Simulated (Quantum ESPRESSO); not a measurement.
Several settings converged on Co (P-3m1, 2 atoms in the cell)

```
Co
1.0
    2.52255     0.00000     0.00000
   -1.26127     2.18459     0.00000
    0.00000     0.00000     4.09035
Co
2
Direct
  0.33333   0.66667   0.26222
  0.66667   0.33333   0.75000
```
Moments meant for the start (each program seeds them in its own way; μB, in the order of the atoms Co Co): 2.0 2.0.

Base method: LDA (PZ), PSlibrary PAW (LDA) pseudopotentials (plane waves; Quantum ESPRESSO).

Base settings: ecutwfc = 55 Ry; ecutrho = 330 Ry; occupations = smearing; smearing = fermi-dirac; degauss = 0.0073499 Ry; nspin = 2; potentials = {Co: Co.pz-n-kjpaw_psl.1.0.0.UPF}; K_POINTS = automatic 5 5 3 0 0 0; conv_thr = 1e-10 Ry; mixing_beta = 0.4.

The count of work is k-points × plane waves × bands × iterations; it is no time. Core times come from one kind of shared machine, to one figure; runs under 30 s give none.

**The cutoff for other potential files**

Level: DFT, LDA (PZ), plane waves, GBRV 1.5 ultrasoft (LDA) pseudopotentials.

In this ladder: pseudopotentials = {Co: co_lda_v1.2.uspp.F.UPF}. Moved along: ecutrho.

The second cell is the first with its lattice scaled by 0.98.

The mesh stays at the base's, so the ladder's end is converged at best in this setting alone.

The magnetic state is not the same in all runs (site moments differ, or a search went on to a lower state), so steps between rows are not convergence errors alone.

```tsv
ecutwfc	free energy less the last step's (meV/atom)	energy of the compressed cell less the first (meV/atom)	pressure (GPa)	largest difference of a force vector from the last step's (eV/Å)	net moment (μB/atom)	count of work / last
22 Ry	11971.36	-105.56	-882.77	1.438	1.345	0.10
28 Ry	1430.88	-131.27	-173.86	0.172	1.805	0.14
35 Ry	65.56	-65.47	-29.44	0.001	1.805	0.21
42 Ry	30.38	-67.82	-21.41	0.002	1.805	0.28
50 Ry	18.34	-67.65	-21.93	0.000	1.805	0.36
60 Ry	13.08	-67.74	-21.29	0.000	1.805	0.47
75 Ry	5.00	-67.72	-21.70	0.000	1.805	0.66
100 Ry	0.00	-67.72	-21.44	0.000	1.805	1.0
```

Coarsest ecutwfc that holds the pressure within 1 GPa of the last step, with all finer ones: 42 Ry, at 0.28 of the last step's count of work; the step before is off by 8.0 GPa.

Coarsest ecutwfc that holds the forces within 0.01 eV/Å of the last step, with all finer ones: 35 Ry, at 0.21 of the last step's count of work; the step before is off by 0.17 eV/Å.

Coarsest ecutwfc that holds the energy of the compressed cell less the first within 0.2 meV/atom of the last step, with all finer ones: 42 Ry, at 0.28 of the last step's count of work; the step before is off by 2.2 meV/atom.

At the lowest cutoff the pressure lies 861 GPa under the last step's, the usual sign of Pulay stress in an incomplete plane-wave basis.

**The relaxed cell against the cutoff**

On Co (P6_3/mmc, 2 atoms in the cell): atoms on their sites.

In this ladder: calculation = vc-relax; tprnfor = default; tstress = default. Moved along: ecutrho.

The mesh stays at the base's, so the ladder's end is converged at best in this setting alone.

```tsv
ecutwfc	relaxed volume (Å³/atom)	relaxation steps	core time / last (rough)
28 Ry	9.631	2	–
33 Ry	10.052	4	0.3
38 Ry	10.006	3	0.2
47 Ry	10.009	4	0.4
55 Ry	10.064	4	0.5
66 Ry	10.058	4	0.6
82 Ry	10.065	4	0.7
110 Ry	10.065	4	1
```

Coarsest ecutwfc that holds the relaxed volume within 0.05 Å³/atom of the last step, with all finer ones: 55 Ry; the step before is off by 0.055 Å³/atom.

At the lowest cutoff the cell relaxes to a volume 4.3 % smaller than at the highest.

On the base run: the starting cell has typed, rounded lattice constants, without a prior relaxation at this level. Its lattice was rescaled by up to half a per cent. One atom was moved a little off its site on purpose. The magnetic order is the one reached from the typed start; others were not searched systematically. Without a gap this mesh is coarse (it stands for a supercell whose shortest vector is 12 Å).
